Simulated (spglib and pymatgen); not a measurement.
Space group Fmmm (No. 69); a = 8.696 Å, b = 9.197 Å, c = 14.970 Å, α = β = γ = 90.00°

```
atom  site  symmetry       x       y       z
----  ----  --------  ------  ------  ------
Li      8i       mm2  0.0000  0.0000  0.3338
Sr      8h       m2m  0.0000  0.2420  0.0000
Sr      8f       222  0.2500  0.2500  0.2500
Ge     16n       .m.  0.2504  0.0000  0.0827
Ge      8i       mm2  0.0000  0.0000  0.1659
```

Task: Which reflections appear in the electron diffraction pattern down [100]?

Result: one of each Friedel pair, out to 0.58 1/Å (kinematic intensities, thin crystal, no double diffraction; above 0.5 % of the strongest):

```csv
hkl,g (1/Å),d (Å),I (%)
002,0.134,7.485,1.2
020,0.217,4.599,2.0
022,0.255,3.918,1.1
0 2 -2,0.255,3.918,1.1
004,0.267,3.743,7.0
024,0.345,2.903,79
0 2 -4,0.345,2.903,79
006,0.401,2.495,2.4
040,0.435,2.299,100
026,0.456,2.193,1.9
0 2 -6,0.456,2.193,1.9
044,0.510,1.959,1.7
0 4 -4,0.510,1.959,1.7
008,0.534,1.871,1.6
028,0.577,1.733,30
0 2 -8,0.577,1.733,30
```

Coordinates from mp-1103453 of the Materials Project (computed, not measured). Analysis: spglib and pymatgen, 0.01 Å.
